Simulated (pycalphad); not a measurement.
Computed with pycalphad from the COST 507 light-alloy database (1999), at 1 atm. The database dates from 1999; later assessments differ in places, in temperatures and in the compounds included.

Problem. How does the equilibrium phase assembly of Sn-21.45Zn (wt.%) change on cooling from 900 K to 300 K?

Solution. 
| T (K) | phases above | phases below |
|---|---|---|
| 560.0 | LIQUID | HCP_ZN + LIQUID |
| 471.7 | HCP_ZN + LIQUID | BCT_A5 + HCP_ZN |
Changes were sought between steps of 20 K, so a narrower field can be missed.

HCP_ZN is hcp (Zn); BCT_A5 is bct (Sn).
